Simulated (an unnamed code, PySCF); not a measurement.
A family of related molecules: binary hydrides. Isolated molecules, 0 K electronic values unless said otherwise. Strings in code marks are SMILES.

Quantity: vertical ionisation energy (energy after one electron is removed minus that of the parent at the parent's geometry), in eV.

Level 1: PBE-D3(BJ)/def2-TZVP // PBE0-D3(BJ)/def2-TZVP (PySCF)
Level 2: frozen-core MP2/def2-TZVPP // PBE0-D3(BJ)/def2-TZVP (unnamed code)
Level 3: minus the HOMO energy of PBE-D3(BJ)/def2-TZVP // PBE0-D3(BJ)/def2-TZVP (PySCF)
Level 4: minus the HOMO energy of TPSSh-D3(BJ)/def2-TZVP // PBE0-D3(BJ)/def2-TZVP (PySCF)

```json
[
 {"species": "`[GeH4]`", "level 1": "11.90", "level 2": "…", "level 3": "8.35", "level 4": "…"},
 {"species": "`[NaH]`", "level 1": "7.36", "level 2": "6.91", "level 3": "4.25", "level 4": "4.62"},
 {"species": "`S`", "level 1": "10.35", "level 2": "10.32", "level 3": "…", "level 4": "6.81"}
]
```

Q: Some entries are withheld; supply them.

A: 
- `[GeH4]`, level 2: 12.50
- `[GeH4]`, level 4: 9.08
- `S`, level 3: 6.19
